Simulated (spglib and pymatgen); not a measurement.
A powder of Dy2Ga3Ni is trigonal.

Simulated powder pattern, Cu Kα, λ = 1.54184 Å (kinematic, ideal powder, no thermal factors, no anomalous dispersion; the 18 strongest lines at most, above 1 %, up to 2θ = 90°):

| 2θ (°) | I/Imax (%) |
|---|---|
| 23.95 | 19 |
| 26.76 | 3.7 |
| 33.94 | 100 |
| 42.12 | 51 |
| 43.59 | 8.3 |
| 48.48 | 7.1 |
| 49.03 | 3.0 |
| 54.77 | 5.3 |
| 55.15 | 25 |
| 62.22 | 2.8 |
| 66.13 | 16 |
| 67.21 | 4.1 |
| 71.75 | 22 |
| 76.98 | 8.4 |
| 77.58 | 2.6 |
| 78.00 | 2.8 |
| 81.05 | 3.6 |
| 86.53 | 3.1 |

### Question
What lattice and cell parameters give these lines?

### Answer
Centring P, a = 4.2911 Å, b = 4.2911 Å, c = 7.5116 Å, α = 90.00°, β = 90.00°, γ = 120.00°. Lines: 23.95° (1 0 -1 0), 26.76° (1 0 -1 1)+(0 1 -1 1), 33.94° (1 0 -1 2)+(0 1 -1 2), 42.12° (1 1 -2 0), 43.59° (0 1 -1 3)+(1 0 -1 3), 48.48° (0004), 49.03° (2 0 -2 0), 54.77° (0 1 -1 4)+(1 0 -1 4), 55.15° (0 2 -2 2)+(2 0 -2 2), 62.22° (2 0 -2 3)+(0 2 -2 3), 66.13° (1 1 -2 4), 67.21° (1 0 -1 5)+(0 1 -1 5), 71.75° (2 1 -3 2)+(1 2 -3 2), 76.98° (3 0 -3 0), 77.58° (1 1 -2 5), 78.00° (1 2 -3 3)+(2 1 -3 3), 81.05° (1 0 -1 6)+(0 1 -1 6), 86.53° (1 2 -3 4)+(2 1 -3 4). The structure behind the pattern has space group P3m1 (No. 156); the lines alone need not fix it.

Coordinates from mp-1225386 of the Materials Project (computed, not measured). Worked out with spglib and pymatgen to 0.01 Å.
